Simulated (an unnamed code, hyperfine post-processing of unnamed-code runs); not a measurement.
# Li5VSi2O8: isotropic lines and sites in a paramagnetic 7Li spectrum

Calculated values: DFT, PBEsol+U, plane-wave PAW, default files (PAW set soft_2), collinear spin, scalar-relativistic (unnamed code), contact and point-dipole shifts scaled to 330 K with Θ = 0 K (a pure Curie law); spin-only moments, above the ordering temperature.

```
V Si O Li
1.0
     3.68756   -3.78006    0.00000
     3.68756    3.78006    0.00000
    -0.06557    0.00000    6.31581
V Si O Li
1 2 8 5
Direct
  0.67924 0.32076 0.00000
  0.18334 0.17190 0.74547
  0.82810 0.81666 0.25453
  0.30234 0.30465 0.53786
  0.31566 0.30140 0.96579
  0.13358 0.80077 0.24943
  0.77259 0.13145 0.23895
  0.19923 0.86642 0.75057
  0.86855 0.22741 0.76105
  0.69860 0.68434 0.03421
  0.69535 0.69766 0.46214
  0.20100 0.16502 0.26726
  0.31682 0.68318 0.50000
  0.67026 0.32974 0.50000
  0.30034 0.69966 0.00000
  0.83498 0.79900 0.73274
```

7Li MAS at 7.05 T (116.7 MHz), 40 kHz, 330 K; contact and dipolar shift alone, no orbital or quadrupolar part; lines under 1.5 % of the strongest are left out. NMR lines, with heights relative to the strongest:

| position (ppm) | intensity |
| --- | --- |
| -310.3 | 4.8 |
| -308.1 | 10 |
| -215.0 | 4.6 |
| 7.8 | 55 |
| 32.5 | 100 |
| 34.8 | 36 |
| 127.8 | 44 |
| 375.4 | 4.7 |
| 377.7 | 6.0 |
| 470.7 | 5.2 |
| 720.5 | 2.5 |

Q: Find the isotropic shifts among the lines and assign them to the Li sites.

Sidebands are spaced by 343 ppm (the spinning rate over the resonance of 116.7 MHz). An isotropic line need not be the tallest: it is the area-weighted centre of its own family of sidebands, and the one that stays put when the rate is changed. Isotropic shifts: 33 ppm for atom 12 and the 1 atom equivalent to it (2 V through links of 101 to 107° (2)), reduced anisotropy 251 ppm; 8 ppm for atom 13 (no V linked through a nearest anion), reduced anisotropy 105 ppm; 35 ppm for atom 14 (2 V through links of 107° (2)), reduced anisotropy 590 ppm; 128 ppm for atom 15 (1 V through links of 90° (2)), reduced anisotropy -391 ppm. The families' total areas stand as 2:1:1:1; where areas are equal the match rests on the calculation.

Measured cost of this study's runs, whether or not they are used above (unnamed code, Li5VSi2O8, 16 atoms), all on 4 threads of Arm Neoverse V2, shared host:

| run | level | k-mesh | cutoff | runs | wall time |
| --- | --- | --- | --- | --- | --- |
| relaxation of atoms and fields at the nuclei | PBEsol+U, spin-polarised | 4×4×3 | 420 eV | 1 | 60 s |
| SCF and fields at the nuclei | PBEsol+U, spin-polarised | 4×4×4 | 420 eV | 2 | 29 to 32 s each |
| SCF and fields at the nuclei | PBEsol, spin-polarised | 4×4×4 | 420 eV | 1 | 16 s |
| SCF and fields at the nuclei (altered settings) | PBEsol+U, spin-polarised | 4×4×4 | 550 eV | 1 | 43 s |
| SCF and fields at the nuclei (altered settings) | PBEsol+U, spin-polarised | 6×6×6 | 420 eV | 1 | 96 s |

[Logs are printed without paths, hosts, clocks, repeated set-up lines and the standing remarks that a program may print on its own settings, such as how far it seeks lower states.]

[Hosts, paths, dates, database ids (printed as entryN), source tags and the programs' standing remarks are cut or masked in the printed files.]
